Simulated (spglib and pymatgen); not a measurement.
An unreduced description of a crystal follows.

```
Cs2MnSe2
1.0
   -3.21712     5.23544    -8.12928
    2.05235    -7.11578     1.71268
   -6.42014    -6.06720    -0.64616
Cs Mn Se
4 2 4
Cartesian
 -4.64942  -2.69407  -6.26034
  0.35272  -3.72896   0.31397
 -1.60630   0.10385  -4.04312
 -3.39131  -4.09670  -2.48816
 -7.65529  -1.24090  -7.93530
 -5.02056  -7.41651  -3.01432
 -6.27439  -9.45352  -3.98455
 -3.03786  -7.90660  -1.43585
 -4.34912  -6.31967  -5.25239
 -6.42087  -5.98626  -1.38449
```

Problem. What is the symmetry of this crystal? Give space group, standard cell and sites.

Solution. Orthorhombic, point group mmm, Pearson symbol oI20; the primitive cell holds 10 atoms. Sites, in one of the equivalent choices of origin:

Space group Ibam (No. 72); a = 7.601 Å, b = 14.489 Å, c = 6.787 Å, α = β = γ = 90.00°

```
atom  site  symmetry       x       y       z
----  ----  --------  ------  ------  ------
Cs      8j       ..m  0.3354  0.3524  0.0000
Mn      4b       222  0.0000  0.5000  0.2500
Se      8j       ..m  0.3224  0.0967  0.0000
```

Structure: Materials Project mp-573947, relaxed with DFT. By spglib and pymatgen, symprec 0.01 Å.
